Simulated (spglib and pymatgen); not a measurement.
```cif
data_As12Rb20Si4
_chemical_formula_sum 'Rb20 Si4 As12'
_space_group_name_H-M_alt 'Pnma'
_space_group_IT_number 62
_space_group_name_Hall '-P 2ac 2n'
_cell_length_a 14.23093
_cell_length_b 5.66839
_cell_length_c 15.62406
_cell_angle_alpha 90.000
_cell_angle_beta 90.000
_cell_angle_gamma 90.000
loop_
_space_group_symop_operation_xyz
  'x, y, z'
  '-x, -y, -z'
  '-x+1/2, -y, z+1/2'
  'x+1/2, y, -z+1/2'
  'x+1/2, -y+1/2, -z+1/2'
  '-x+1/2, y+1/2, z+1/2'
  '-x, y+1/2, -z'
  'x, -y+1/2, z'
loop_
_atom_site_label
_atom_site_type_symbol
_atom_site_symmetry_multiplicity
_atom_site_Wyckoff_symbol
_atom_site_fract_x
_atom_site_fract_y
_atom_site_fract_z
_atom_site_occupancy
Rb1 Rb 4 c 0.05420 0.25000 0.35180 1
Rb2 Rb 4 c 0.27970 0.25000 0.21490 1
Rb3 Rb 4 c 0.14720 0.75000 0.45810 1
Rb4 Rb 4 c 0.11530 0.25000 0.81900 1
Rb5 Rb 4 c 0.06780 0.25000 0.05570 1
Si1 Si 4 c 0.23870 0.75000 0.07600 1
As1 As 4 c 0.31300 0.25000 0.43690 1
As2 As 4 c 0.10180 0.25000 0.59660 1
As3 As 4 c 0.13470 0.75000 0.18930 1
```

### Question
What layers does a cut along (010) meet, and what is the surface unit cell?

### Answer
Surface mesh 14.231 Å × 15.624 Å, angle 90.0°, area 222.34 Å². The stacking repeats (up to a lateral shift) every 5.668 Å. Layers (atoms within 0.1 Å grouped), per mesh:

```json
[
 {"layer": "1", "height (Å)": "0.00", "atoms": "As6 Rb10 Si2", "gap to next (Å)": "2.83"},
 {"layer": "2", "height (Å)": "2.83", "atoms": "As6 Rb10 Si2", "gap to next (Å)": "2.83"}
]
```

Coordinates from mp-17490 of the Materials Project (computed, not measured). (spglib and pymatgen; tolerance 0.01 Å.)
